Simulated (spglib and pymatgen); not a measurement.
# CeScPd6: a form to analyse

Space group P4/mmm (No. 123); a = b = 4.0642 Å, c = 8.0743 Å, α = β = γ = 90.00°

```tsv
atom	site	symmetry	x	y	z
Ce	1a	4/mmm	0.0000	0.0000	0.0000
Sc	1b	4/mmm	0.0000	0.0000	0.5000
Pd	1c	4/mmm	0.5000	0.5000	0.0000
Pd	1d	4/mmm	0.5000	0.5000	0.5000
Pd	4i	2mm.	0.0000	0.5000	0.2568
```

Question: List the spots of the zero-order Laue zone for the beam along [001].

Answer: one of each Friedel pair, out to 0.98 1/Å (kinematic intensities, thin crystal, no double diffraction; above 0.5 % of the strongest):

```tsv
hkl	g (1/Å)	d (Å)	I (%)
100	0.246	4.064	0.7
010	0.246	4.064	0.7
200	0.492	2.032	100
020	0.492	2.032	100
220	0.696	1.437	52
2 -2 0	0.696	1.437	52
400	0.984	1.016	22
040	0.984	1.016	22
```

The structure is the DFT-relaxed one (GGA, GGA+U or r2SCAN) of Materials Project entry mp-1226501. (spglib and pymatgen; tolerance 0.01 Å.)
